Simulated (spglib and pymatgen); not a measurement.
Space group Fm-3m (No. 225); a = b = c = 11.410 Å, α = β = γ = 90.00°

```json
[
 {"atom": "Rb", "site": "8c", "symmetry": "-43m", "x": "0.2500", "y": "0.2500", "z": "0.2500"},
 {"atom": "In", "site": "4b", "symmetry": "m-3m", "x": "0.5000", "y": "0.5000", "z": "0.5000"},
 {"atom": "Bi", "site": "4a", "symmetry": "m-3m", "x": "0.0000", "y": "0.0000", "z": "0.0000"},
 {"atom": "Cl", "site": "24e", "symmetry": "4m.m", "x": "0.0000", "y": "0.0000", "z": "0.2391"}
]
```

Question: List the strongest reflections for Ag Kα radiation (λ = 0.560885 Å).

Answer: Simulated powder pattern, Ag Kα, λ = 0.560885 Å (kinematic, ideal powder, no thermal factors, no anomalous dispersion; the 30 strongest lines at most, above 1 %, up to 2θ = 30°):

| 2θ (°) | I/Imax (%) | hkl |
|---|---|---|
| 4.88 | 11 | (111) |
| 5.64 | 31 | (200) |
| 7.97 | 100 | (220) |
| 9.35 | 5.2 | (311) |
| 11.28 | 62 | (400) |
| 12.30 | 1.7 | (331) |
| 12.62 | 18 | (420) |
| 13.83 | 53 | (422) |
| 14.68 | 4.0 | (511)+(333) |
| 15.98 | 48 | (440) |
| 16.72 | 4.0 | (531) |
| 16.96 | 10 | (442)+(600) |
| 17.89 | 28 | (620) |
| 19.61 | 17 | (444) |
| 20.22 | 2.7 | (551)+(711) |
| 20.42 | 5.0 | (640) |
| 21.20 | 34 | (642) |
| 21.76 | 1.9 | (553)+(731) |
| 22.68 | 8.3 | (800) |
| 23.39 | 6.3 | (644)+(820) |
| 24.08 | 17 | (822)+(660) |
| 24.58 | 1.6 | (751)+(555) |
| 25.40 | 23 | (840) |
| 25.88 | 1.7 | (911)+(753) |
| 26.04 | 4.2 | (842) |
| 26.66 | 8.6 | (664) |
| 27.87 | 17 | (844) |
| 28.46 | 2.2 | (860)+(10 0 0) |
| 29.03 | 19 | (862)+(10 2 0) |
| 29.46 | 1.8 | (951)+(773) |

The structure is the DFT-relaxed one (GGA, GGA+U or r2SCAN) of Materials Project entry mp-1114071. Worked out with spglib and pymatgen to 0.01 Å.
